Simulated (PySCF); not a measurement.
Gas-phase reaction: C2H4 + C2H2 (acetylene) ⇌ C4H6 (butadiene)

Energies from PySCF, thermal terms from the rigid-rotor harmonic-oscillator model, ideal gas at 1 bar. The comparison is the NASA 1993 polynomial table, which mixes measured and estimated data. † marks an energy on the PBE0/def2-TZVP geometry and frequencies; other levels use their own. All species are closed-shell singlets. B3LYP is the form with VWN-RPA correlation. The harmonic model lacks anharmonicity and excited electronic states, which grow with temperature; levels with a mode under 35 cm⁻¹ are left out. Internal rotation in C4H6 (butadiene) is treated as a harmonic vibration of one conformer, which makes the entropy rough.

```
level               ΔH°(298 K), kJ  minus table  ΔG°(1400 K), kJ
------------------  --------------  -----------  ---------------
table                       -170.7            -             23.2
B3LYP/def2-TZVP†            -169.3          1.4             32.0
BLYP/def2-TZVP†             -157.6         13.1             43.7
PBE/def2-SVP                -210.2        -39.5             -9.3
PBE/def2-TZVP†              -190.7        -20.0             10.6
PBE0/def2-QZVP†             -195.6        -24.9              5.8
ωB97X-V/def2-TZVP†          -184.2        -13.5             17.1
```
